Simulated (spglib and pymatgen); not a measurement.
# SiAgPt5 structure problem

Input:

```
SiAgPt5
1.0
    3.97376     0.00000     0.00000
    0.00000     3.97376     0.00000
    0.00000     0.00000     7.10369
Si Ag Pt
1 1 5
Direct
  0.00000   0.00000   0.50000
  0.50000   0.50000   0.00000
  0.00000   0.50000   0.29578
  0.00000   0.50000   0.70422
  0.50000   0.00000   0.29578
  0.50000   0.00000   0.70422
  0.00000   0.00000   0.00000
```

Q: What is the symmetry of this crystal? Give space group, standard cell and sites.

A: Tetragonal, point group 4/mmm, Pearson symbol tP7; the primitive cell holds 7 atoms. Sites, in one of the equivalent choices of origin:

Space group P4/mmm (No. 123); a = b = 3.9738 Å, c = 7.1037 Å, α = β = γ = 90.00°

| atom | site | symmetry | x | y | z |
|---|---|---|---|---|---|
| Si | 1b | 4/mmm | 0.0000 | 0.0000 | 0.5000 |
| Ag | 1c | 4/mmm | 0.5000 | 0.5000 | 0.0000 |
| Pt | 4i | 2mm. | 0.0000 | 0.5000 | 0.2958 |
| Pt | 1a | 4/mmm | 0.0000 | 0.0000 | 0.0000 |

Structure: Materials Project mp-1025220, relaxed with DFT. (spglib and pymatgen; tolerance 0.01 Å.)
